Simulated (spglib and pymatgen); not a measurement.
```cif
data_As12Cu4O4Sm8
_chemical_formula_sum 'Sm8 Cu4 As12 O4'
_space_group_name_H-M_alt 'Pnma'
_space_group_IT_number 62
_space_group_name_Hall '-P 2ac 2n'
_cell_length_a 34.82254
_cell_length_b 3.99138
_cell_length_c 3.99957
_cell_angle_alpha 90.000
_cell_angle_beta 90.000
_cell_angle_gamma 90.000
loop_
_space_group_symop_operation_xyz
  'x, y, z'
  '-x, -y, -z'
  '-x+1/2, -y, z+1/2'
  'x+1/2, y, -z+1/2'
  'x+1/2, -y+1/2, -z+1/2'
  '-x+1/2, y+1/2, z+1/2'
  '-x, y+1/2, -z'
  'x, -y+1/2, z'
loop_
_atom_site_label
_atom_site_type_symbol
_atom_site_symmetry_multiplicity
_atom_site_Wyckoff_symbol
_atom_site_fract_x
_atom_site_fract_y
_atom_site_fract_z
_atom_site_occupancy
Sm1 Sm 4 c 0.03312 0.25000 0.24877 1
Sm2 Sm 4 c 0.32418 0.25000 0.19203 1
Cu1 Cu 4 c 0.25004 0.25000 0.69162 1
As1 As 4 c 0.10702 0.75000 0.16901 1
As2 As 4 c 0.10590 0.25000 0.74871 1
As3 As 4 c 0.20548 0.25000 0.19095 1
O1 O 4 c 0.00014 0.75000 0.25130 1
```

Q: Do the factor-group analysis of the Γ-point phonons.

A: Point group mmm, 28 atoms in the primitive cell, 84 modes. Γ = 14Ag + 7B1g + 14B2g + 7B3g + 7Au + 14B1u + 7B2u + 14B3u. Acoustic: B1u + B2u + B3u. IR active: 13B1u + 6B2u + 13B3u. Raman active: 14Ag + 7B1g + 14B2g + 7B3g. Silent: 7Au. (Labels as in phonopy's character tables, standard setting.)

The structure is the DFT-relaxed one (GGA, GGA+U or r2SCAN) of Materials Project entry mp-1005792. Worked out with spglib and pymatgen to 0.01 Å.
